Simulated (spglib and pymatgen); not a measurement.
```yaml
crystal:
  lattice:
    - [5.08522, 0.00000, 0.00000]
    - [-2.54261, 4.40393, 0.00000]
    - [0.00000, 0.00000, 7.86648]
  atoms:
    - { symbol: Ho, position: [0.00000, 0.00000, 0.00000] }
    - { symbol: Co, position: [0.50000, 0.50000, 0.74944] }
    - { symbol: Co, position: [0.50000, 0.50000, 0.25056] }
    - { symbol: Co, position: [0.00000, 0.50000, 0.74944] }
    - { symbol: Co, position: [0.00000, 0.50000, 0.25056] }
    - { symbol: Co, position: [0.50000, 0.00000, 0.74944] }
    - { symbol: Co, position: [0.50000, 0.00000, 0.25056] }
    - { symbol: Ge, position: [0.66667, 0.33333, 0.00000] }
    - { symbol: Ge, position: [0.33333, 0.66667, 0.00000] }
    - { symbol: Ge, position: [0.66667, 0.33333, 0.50000] }
    - { symbol: Ge, position: [0.33333, 0.66667, 0.50000] }
    - { symbol: Ge, position: [0.00000, 0.00000, 0.65556] }
    - { symbol: Ge, position: [0.00000, 0.00000, 0.34444] }
```

### Question
Give the reciprocal lattice vectors (with 2π) and the volume of the Brillouin zone.

### Answer
rows in 1/Å:
```
1.2356  0.7134  0.0000
0.0000  1.4267  0.0000
0.0000  0.0000  0.7987
```

Zone volume 1.408 Å⁻³.

### Question
How many irreducible k-points remain of a Γ-centred 8×8×4 mesh, with time reversal?

### Answer
30 of 256.

### Question
Which high-symmetry points and path would a band plot use?

### Answer
One answer among several that fit: the path of Hinuma et al. (seekpath, lattice type hP2): Γ–M, M–K, K–Γ, Γ–A, A–L, L–H, H–A, L–M, H–K.

| point | k1 | k2 | k3 |
|---|---|---|---|
| Γ | 0.0000 | 0.0000 | 0.0000 |
| M | 0.5000 | 0.0000 | 0.0000 |
| K | 0.3333 | 0.3333 | 0.0000 |
| A | 0.0000 | 0.0000 | 0.5000 |
| L | 0.5000 | 0.0000 | 0.5000 |
| H | 0.3333 | 0.3333 | 0.5000 |

The structure is the DFT-relaxed one (GGA, GGA+U or r2SCAN) of Materials Project entry mp-1104175. Analysis: spglib and pymatgen, 0.01 Å.
